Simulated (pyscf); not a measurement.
Optimised with ωB97X-D3(BJ)/def2-SVP in PySCF.

Task: For H₃Sn–SnH₃ + hydrogen bromide (HBr) → Br–SnH₂–SnH₃ + hydrogen (H₂), a four-centre exchange (singlet surface; H–Sn, Br–H broken, Br–Sn, H–H formed), PBE/def2-TZVP gives ΔE‡ = 0.90 eV and ΔE = -0.87 eV (zero: the separated reactants). In which direction and how far do r²SCAN/def2-TZVP, PBE0-D3(BJ)/def2-TZVP, ωB97M-D3(BJ)/def2-TZVP move these?

Result: r²SCAN: ΔE‡ = 0.95 eV, ΔE = -0.94 eV; PBE0-D3(BJ): ΔE‡ = 0.99 eV, ΔE = -0.91 eV; ωB97M-D3(BJ): ΔE‡ = 1.24 eV, ΔE = -0.85 eV. PBE's barrier lies under all of them, by 0.05 to 0.34 eV. Its reaction energy lies among theirs. This is the saddle that the search found; another between the same sides may lie lower. Elements up to Kr have no core potential and no relativistic terms here. Elements past Kr carry the def2 core potentials, without spin-orbit coupling.
